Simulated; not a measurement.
# Quick settings and what they miss: ZrCu4Ag (P1, 6 atoms in the cell)

Self-consistent single point.

```yaml
crystal:
  lattice:
    - [0.00000, 3.46485, 3.46485]
    - [3.46485, 0.00000, 3.46485]
    - [3.46485, 3.46485, 0.00000]
  atoms:
    - { symbol: Zr, position: [0.77372, 0.73861, 0.73138] }
    - { symbol: Cu, position: [0.37004, 0.37128, 0.37218] }
    - { symbol: Cu, position: [0.88953, 0.33627, 0.40101] }
    - { symbol: Cu, position: [0.35141, 0.39860, 0.88295] }
    - { symbol: Cu, position: [0.38810, 0.88778, 0.37042] }
    - { symbol: Ag, position: [0.97720, 0.01746, 0.99207] }
```

Method of the run: PBEsol, PAW files made with PBE (plane waves).

Base settings: basis.ecutwfc = 420 eV; kpoints.mp_grid.grid = 6 6 6; hamiltonian.xc = pbesol; hamiltonian.pseudopotentials = {kind: paw} (the program's default PAW files); scf.occupations.method = methfessel_paxton; scf.occupations.width = 0.1 eV.

Tight run (finer mesh or higher cutoff; not a proven limit): basis.ecutwfc: 420 eV → 590 eV; kpoints.mp_grid.grid: 6 6 6 → 9 9 9; scf.convergence.dr2_threshold: default (1e-07 eV) → 1e-09 eV. It gave Fermi level (on the code's own zero) 16.96 eV; pressure -0.60 GPa; largest force (vector length) 1.461 eV/Å.

Quick runs, as changes from the base:
- A: the base itself
- B: basis.ecutwfc: 420 eV → 210 eV; kpoints.mp_grid.grid: 6 6 6 → 2 2 2; kpoints.mp_grid.shift: default → 0.5 0.5 0.5
- C: basis.ecutwfc: 420 eV → 250 eV; kpoints.mp_grid.grid: 6 6 6 → 3 3 3; scf.occupations.method: methfessel_paxton → cold; scf.occupations.width: 0.1 eV → 0.5 eV
- D: basis.ecutwfc: 420 eV → 335 eV; scf.occupations.method: methfessel_paxton → cold; scf.occupations.width: 0.1 eV → 0.136 eV; kpoints.mp_grid.shift: default → 0.5 0.5 0.5
- E: basis.ecutwfc: 420 eV → 210 eV; kpoints.mp_grid.grid: 6 6 6 → 8 8 8; scf.occupations.method: methfessel_paxton → fermi_dirac; scf.occupations.width: 0.1 eV → 0.5 eV; kpoints.mp_grid.shift: default → 0.5 0.5 0.5; scf.convergence.dr2_threshold: default (1e-07 eV) → 0.001 eV
- F: basis.ecutwfc: 420 eV → 295 eV; kpoints.mp_grid.grid: 6 6 6 → 8 8 8; scf.convergence.dr2_threshold: default (1e-07 eV) → 0.001 eV

Energies are extrapolated to zero smearing width, which holds to low order in the width alone.

Dashes: time of B, C, D, E, under 30 s.

The count of work is k-points × plane waves × bands × iterations; it is no time. Core times come from one kind of shared machine and are given to one figure; runs under 30 s give none.

Pressures in the table are the program's without its Pulay estimate, at a fixed set of plane waves; the tight run's value above holds the estimate.

The starting cell comes from a database of computed structures (which also holds hypothetical and non-ambient phases and stackings), without a prior relaxation at this level. Its atoms were displaced at random from the sites of space group no. 216. Spin polarisation is off. In the base run, forces exceed 1 eV/Å.

| run | energy less tight (meV/atom) | pressure less tight (GPa) | largest miss in a force vector (eV/Å) | count of work / tight | core time / tight (rough) |
|---|---|---|---|---|---|
| A | -0.6 | -0.01 | 0.098 | 0.15 | 0.2 |
| B | 5607.6 | -330.32 | 0.503 | 0.0015 | – |
| C | 1256.8 | -90.81 | 0.316 | 0.0070 | – |
| D | 24.3 | -2.79 | 0.014 | 0.10 | – |
| E | 5504.0 | -324.65 | 0.454 | 0.070 | – |
| F | 170.2 | -17.56 | 0.066 | 0.12 | 0.2 |

Among the runs at the tight run's level, the energy misses run from 0.6 to 5607.6 meV/atom.

Keys are those of the program.
